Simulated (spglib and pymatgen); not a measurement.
# TlGaSe2: a form to analyse

Space group C2/c (No. 15); a = 10.8540 Å, b = 10.8505 Å, c = 15.8241 Å, α = γ = 90.00°, β = 100.11°

| atom | site | symmetry | x | y | z |
|---|---|---|---|---|---|
| Tl | 8f | 1 | 0.2684 | 0.0751 | 0.3826 |
| Tl | 8f | 1 | 0.4449 | 0.2913 | 0.1073 |
| Ga | 8f | 1 | 0.1003 | 0.1869 | 0.1635 |
| Ga | 8f | 1 | 0.1462 | 0.4343 | 0.3381 |
| Se | 8f | 1 | 0.2593 | 0.3102 | 0.2512 |
| Se | 8f | 1 | 0.0529 | 0.3038 | 0.4327 |
| Se | 4e | 2 | 0.0000 | 0.0479 | 0.2500 |
| Se | 4e | 2 | 0.0000 | 0.5675 | 0.2500 |
| Se | 8f | 1 | 0.2105 | 0.0688 | 0.0701 |

Primitive lattice vectors (Å):
```
 5.4270  -5.4253   0.0000
 5.4270   5.4253   0.0000
-2.7774   0.0000  15.5785
```

Q: Give the reciprocal lattice vectors (with 2π) and the volume of the Brillouin zone.

A: rows in 1/Å:
```
 0.5789  -0.5791   0.1032
 0.5789   0.5791   0.1032
 0.0000   0.0000   0.4033
```

Zone volume 0.2704 Å⁻³.

Q: Reduce the Γ-centred 6×6×3 Monkhorst–Pack mesh by symmetry and time reversal: how many points are left?

A: 34 of 108.

The structure is the DFT-relaxed one (GGA, GGA+U or r2SCAN) of Materials Project entry mp-17254. Analysis: spglib and pymatgen, 0.01 Å.
